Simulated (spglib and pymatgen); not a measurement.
```cif
data_Hf2K8O8
_chemical_formula_sum 'K8 Hf2 O8'
_space_group_name_H-M_alt 'P-1'
_space_group_IT_number 2
_space_group_name_Hall '-P 1'
_cell_length_a 6.53077
_cell_length_b 6.54184
_cell_length_c 9.73666
_cell_angle_alpha 72.097
_cell_angle_beta 80.040
_cell_angle_gamma 66.930
loop_
_space_group_symop_operation_xyz
  'x, y, z'
  '-x, -y, -z'
loop_
_atom_site_label
_atom_site_type_symbol
_atom_site_symmetry_multiplicity
_atom_site_Wyckoff_symbol
_atom_site_fract_x
_atom_site_fract_y
_atom_site_fract_z
_atom_site_occupancy
K1 K 2 i 0.77710 0.04100 0.38370 1
K2 K 2 i 0.73970 0.58670 0.16940 1
K3 K 2 i 0.24080 0.76110 0.02630 1
K4 K 2 i 0.27380 0.51420 0.44110 1
Hf1 Hf 2 i 0.27860 0.15390 0.24550 1
O1 O 2 i 0.03880 0.28970 0.37760 1
O2 O 2 i 0.54090 0.15660 0.64710 1
O3 O 2 i 0.46470 0.34240 0.19270 1
O4 O 2 i 0.13790 0.16070 0.08200 1
```

Treat the ions as point charges K +1, Hf +4, O -2: what are the Madelung potentials and the lattice sum per formula unit?

Ewald energy -185.80 eV per K4HfO4 (-17927 kJ/mol). Potentials: K (2i at 0.777, 0.041, 0.384) -9.50 V, K (2i at 0.740, 0.587, 0.169) -10.01 V, K (2i at 0.241, 0.761, 0.026) -10.25 V, K (2i at 0.274, 0.514, 0.441) -10.94 V, Hf (2i) -39.59 V, O (2i at 0.039, 0.290, 0.378) 21.49 V, O (2i at 0.541, 0.157, 0.647) 21.30 V, O (2i at 0.465, 0.342, 0.193) 21.74 V, O (2i at 0.138, 0.161, 0.082) 21.73 V (zero of potential: the cell average). This is the point-charge term alone, without repulsion, polarisation or covalency.

Coordinates from mp-1211649 of the Materials Project (computed, not measured). (spglib and pymatgen; tolerance 0.01 Å.)
